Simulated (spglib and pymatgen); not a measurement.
Simulated powder pattern, Co Kα, λ = 1.79026 Å (kinematic, ideal powder, no thermal factors, no anomalous dispersion; the 14 strongest lines at most, above 1 %, up to 2θ = 90°):

```json
[
 {"2θ (°)": "18.80", "I/Imax (%)": "20"},
 {"2θ (°)": "21.15", "I/Imax (%)": "25"},
 {"2θ (°)": "30.95", "I/Imax (%)": "37"},
 {"2θ (°)": "31.28", "I/Imax (%)": "100"},
 {"2θ (°)": "32.81", "I/Imax (%)": "59"},
 {"2θ (°)": "37.76", "I/Imax (%)": "28"},
 {"2θ (°)": "38.14", "I/Imax (%)": "34"},
 {"2θ (°)": "41.07", "I/Imax (%)": "14"},
 {"2θ (°)": "41.85", "I/Imax (%)": "12"},
 {"2θ (°)": "45.45", "I/Imax (%)": "18"},
 {"2θ (°)": "47.68", "I/Imax (%)": "11"},
 {"2θ (°)": "52.87", "I/Imax (%)": "19"},
 {"2θ (°)": "61.46", "I/Imax (%)": "20"},
 {"2θ (°)": "67.07", "I/Imax (%)": "11"}
]
```

Task: To which candidate does the pattern belong?
A) VClO, Pmmn, origin choice 1 (No. 59), a = 3.3301 Å, b = 3.7627 Å, c = 8.1266 Å, α = β = γ = 90.00°
B) V2Cd2O7, C2/m (No. 12), a = 7.0632 Å, b = 9.0646 Å, c = 5.0067 Å, α = γ = 90.00°, β = 103.09°
C) VAg3O4, I-42m (No. 121), a = b = 4.9613 Å, c = 9.7871 Å, α = β = γ = 90.00°
D) VBrO, Pmmn, origin choice 1 (No. 59), a = 3.4282 Å, b = 3.7769 Å, c = 8.7053 Å, α = β = γ = 90.00°

Result: B, V2Cd2O7, C2/m (No. 12), a = 7.0632 Å, b = 9.0646 Å, c = 5.0067 Å, α = γ = 90.00°, β = 103.09°

Other candidates: VAg3O4, DFT-relaxed, Materials Project mp-19412; VBrO, DFT-relaxed, Materials Project mp-27841; VClO, DFT-relaxed, Materials Project mp-23061.

Coordinates from mp-18740 of the Materials Project (computed, not measured). By spglib and pymatgen, symprec 0.01 Å.
